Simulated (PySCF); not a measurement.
Gas-phase reaction: 5 SnH4 + 2 C2H2 (acetylene) + 2 Cl2 → Sn(CH3)4 + 4 SnH3Cl

Energies from PySCF, thermal terms from the rigid-rotor harmonic-oscillator model, ideal gas at 1 bar. † marks an energy on the PBE0/def2-TZVP geometry and frequencies; other levels use their own. MP2 freezes the core. All species are closed-shell singlets. Sn: scalar-relativistic def2 core potential, no spin-orbit coupling. SnH3Cl: computed as isolated molecules; such fragments, hydroxides, amides, oligomers or adducts are transient or little studied in the gas. MP2 isn't extrapolated to the basis-set limit; its ΔH°(298 K) is -1332.7 kJ in def2-SVP and -1353.1 kJ in def2-TZVPP. The harmonic model lacks anharmonicity and excited electronic states, which grow with temperature; levels with a mode under 35 cm⁻¹ are left out. Internal rotation in Sn(CH3)4 is treated as a harmonic vibration of one conformer, which makes the entropy rough.

ΔH° and ΔS° at 298 K: MP2/def2-TZVPP† -1353 kJ, -473 J/K; PBE/def2-TZVP† -1265 kJ, -473 J/K; PBE0/def2-TZVP -1330 kJ, -473 J/K; r2SCAN/def2-TZVP† -1336 kJ, -473 J/K; LDA/def2-TZVP† -1355 kJ, -473 J/K; ωB97M-V/def2-TZVP† -1296 kJ, -473 J/K.

**Question.** With the heat capacities included, give log10 K (1 bar) at 500, 1000, 1600, 1800, 2000 K from MP2/def2-TZVPP†, PBE/def2-TZVP†, PBE0/def2-TZVP, r2SCAN/def2-TZVP†, LDA/def2-TZVP†, ωB97M-V/def2-TZVP†.

**Answer.** 
| T (K) | MP2/def2-TZVPP† | PBE/def2-TZVP† | PBE0/def2-TZVP | r2SCAN/def2-TZVP† | LDA/def2-TZVP† | ωB97M-V/def2-TZVP† |
|---|---|---|---|---|---|---|
| 500 | 116.6 | 107.4 | 114.2 | 114.9 | 116.8 | 110.7 |
| 1000 | 46.0 | 41.4 | 44.8 | 45.2 | 46.1 | 43.1 |
| 1600 | 19.8 | 16.9 | 19.0 | 19.2 | 19.8 | 17.9 |
| 1800 | 14.9 | 12.4 | 14.2 | 14.4 | 15.0 | 13.3 |
| 2000 | 11.1 | 8.8 | 10.5 | 10.6 | 11.1 | 9.6 |
